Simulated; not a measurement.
# Random alloy of the diamond Si-Ge line, x = 0.375 (64 atoms), relaxed: mesh and functional compared

Which bonds does the relaxation leave, and how do the Kohn-Sham gap, forces and pressure change with k-mesh and functional?

Calculated with an electronic-structure code: Kohn-Sham DFT, PBE, PAW (set soft_2), plane waves; cutoff 420 eV, Γ point, fermi-dirac smearing of 0.025 eV.

**The cell**

The cell holds 64 atoms: 24 Ge and 40 Si. Its edges and angles: a = 11.156 Å, b = 11.156 Å, c = 11.156 Å, α = 90.0°, β = 90.0°, γ = 90.0°. It derives from Si (diamond Si-Ge) and Ge, repeated 2×2×2. Diamond Si-Ge: 64 atoms, 24 of 64 Si sites given to Ge at random, cell and internal coordinates interpolated linearly between the end members (Vegard's rule); not relaxed, displaced by a Gaussian of 0.02 Å. Lattice constants are starting values near those of PBE.

Cell and atoms were relaxed with PBE. The walk converged after 3 steps by the program's count, with a largest force component of 0.0119 eV/Å; it began at an r.m.s. force component of 0.38 eV/Å. The edges went from 11.156, 11.156, 11.156 to 11.155, 11.155, 11.154 Å, and the volume from 21.696 to 21.685 Å³ an atom (-0.0 %).

The input of the reference single point:

```yaml
crystal:
  lattice:
    - [11.15451, -0.00063, -7.0e-05]
    - [-0.00063, 11.15458, 0.00181]
    - [-7.0e-05, 0.00181, 11.15438]
  atoms:
    - { symbol: Ge, position: [0.99793, 0.00313, 0.00199] }
    - { symbol: Si, position: [0.12729, 0.12407, 0.12683] }
    - { symbol: Ge, position: [0.00061, 0.24581, 0.2524] }
    - { symbol: Ge, position: [0.12835, 0.37664, 0.37739] }
    [... 58 atom lines left out ...]
    - { symbol: Si, position: [0.75, 0.75424, 0.49965] }
    - { symbol: Si, position: [0.87186, 0.87909, 0.62244] }
kpoints:
  mp_grid: { grid: [1, 1, 1] }
hamiltonian:
  xc: pbe
scf:
  occupations: { method: fermi_dirac, width: 0.025 }
output:
  forces: true
  stress: true
  populations: true
  dos:
    method: { smearing: { sigma: 0.08 } }
    de: 0.05
    projected: { site_lists: { Ge: [Ge], Si: [Si] } }
  eigenvalues: true
  write_density: true
  write_potential: true
  volumetric_format: npy
```

**Bonds after relaxation**

Bonds by pair of elements; cutoffs follow the first minimum of g(r), held within bounds set by covalent radii, and pairs that aren't listed don't count as bonded:

```tsv
pair A-B	cutoff (Å)	bonds	mean length (Å)	spread (Å)	shortest (Å)	B about A	A about B
Si-Si	2.77	48	2.38	0.008	2.37	2.4	2.4
Si-Ge	2.83	64	2.43	0.009	2.40	1.6	2.67
Ge-Ge	2.88	16	2.47	0.008	2.46	1.33	1.33
```

How many atoms have how many bonded neighbours:

```tsv
element	mean	4
Ge	4	24
Si	4	40
```

**Levels of theory**

Single points at the relaxed geometry:

| functional | k-mesh | Kohn-Sham gap (eV) | pressure (GPa) | r.m.s. force component (eV/Å) | SCF cycles | time |
| --- | --- | --- | --- | --- | --- | --- |
| PBE | 1×1×1 | 0.493 | 0.01 | 0.004 | 8 | 14 s |
| PBE | 2×2×2 | 0.504 | -0.43 | 0.014 | 8 | 2.2 min |
| HSE06 | 1×1×1 | 1.122 | -1.94 | 0.031 | 22 | 3.5 min |
| r2SCAN | 1×1×1 | 0.705 | -2.02 | 0.038 | 8 | 40 s |
| PBEsol | 1×1×1 | 0.393 | -2.23 | 0.025 | 8 | 12 s |

The gap is that between the highest filled and lowest empty Kohn-Sham level on the run's k-points. Cutoffs: 420 eV for PBE, HSE06 and PBEsol; 500 eV for r2SCAN. Times come from shared hosts and are rough.

**Findings**

The Kohn-Sham gap is 0.49 eV with PBE on the 1×1×1 mesh and 0.50 eV on 2×2×2. On the 1×1×1 mesh HSE06 changes the gap by +0.63 eV against PBE. Carrying that shift over to the 2×2×2 mesh gives 0.50 + 0.63 = 1.13 eV, an estimate that takes the shift to be alike at all k-points. On the reference's mesh the gap changes with r2SCAN by +0.21 eV and PBEsol by -0.10 eV. Against the reference the pressure changes with HSE06 by -1.9 GPa, r2SCAN by -2.0 GPa and PBEsol by -2.2 GPa; a negative change means a smaller volume than PBE would take. The denser mesh moves the energy by -110.8 meV/atom and the pressure by -0.44 GPa, so the reference mesh, on which the relaxation ran, isn't converged.

Limits: All single points share the geometry relaxed with PBE. One random arrangement of the atoms on their sites. In some runs the program notes that it cut back its work space to fit the memory limit, the exchange threshold is loose for the stress and the SCF threshold is loose for the stress. Spin–orbit coupling is left out; it splits the top valence bands of compounds with Ge, As, Se, Sb or Te and narrows their gaps.

Measured cost of this study's runs, whether or not they are used above (Si5Ge3, 64 atoms), all on 4 threads of Arm Neoverse V2, shared host:

| run | level | k-mesh | cutoff | wall time |
| --- | --- | --- | --- | --- |
| SCF | PBE | 1×1×1 | 420 eV | 7.6 s |
| cell relaxation | PBE | 1×1×1 | 420 eV | 31 s |
| SCF and DOS | PBE | 1×1×1 | 420 eV | 14 s |
| SCF and DOS | PBE | 2×2×2 | 420 eV | 2.2 min |
| SCF and DOS | HSE06 | 1×1×1 | 420 eV | 3.5 min |
| SCF and DOS | r2SCAN | 1×1×1 | 500 eV | 40 s |
| SCF and DOS | PBEsol | 1×1×1 | 420 eV | 12 s |

[Logs are printed without paths, hosts, clocks, repeated set-up lines and the standing remarks that a program may print on its own settings, such as how far it seeks lower states.]

[Hosts, paths, dates, database ids (printed as entryN), source tags and the programs' standing remarks are cut or masked in the printed files.]
